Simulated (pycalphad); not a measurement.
Effect of Cu content in Mg-Cu-Zn

All values are pycalphad results on the COST 507 light-alloy database (1999) (1 atm), not direct measurements. The database dates from 1999; later assessments differ in places, in temperatures and in the compounds included. Amounts are mole fractions of atoms.

```
alloy                      liquidus (°C)  first solid  solidus (°C)                      phases at 297 °C
-------------------------  -------------  -----------  ------------  ------------------------------------
Mg-4.692Cu-8.818Zn (wt.%)            605          hcp           447              hcp 0.93, LAVES_C15 0.07
Mg-6.915Cu-8.693Zn (wt.%)            596          hcp           445              hcp 0.91, LAVES_C15 0.09
Mg-9.098Cu-8.571Zn (wt.%)            588          hcp           440  hcp 0.88, LAVES_C15 0.10, CUMG2 0.02
Mg-17.23Cu-8.115Zn (wt.%)            [?]          hcp           440                                   [?]
Mg-31.14Cu-7.334Zn (wt.%)            471        CUMG2           440  hcp 0.53, CUMG2 0.37, LAVES_C15 0.10
```

**Question.** Fill in the missing entries.

**Answer.** 
- Mg-17.23Cu-8.115Zn (wt.%), liquidus (°C): 551
- Mg-17.23Cu-8.115Zn (wt.%), phases at 297 °C: hcp 0.76, CUMG2 0.14, LAVES_C15 0.10

Database names, with the compositions (at.%) that they take in these runs: LAVES_C15: Zn 32-43 Mg 33 Cu 24-34; CUMG2: Mg 67 Cu 33.
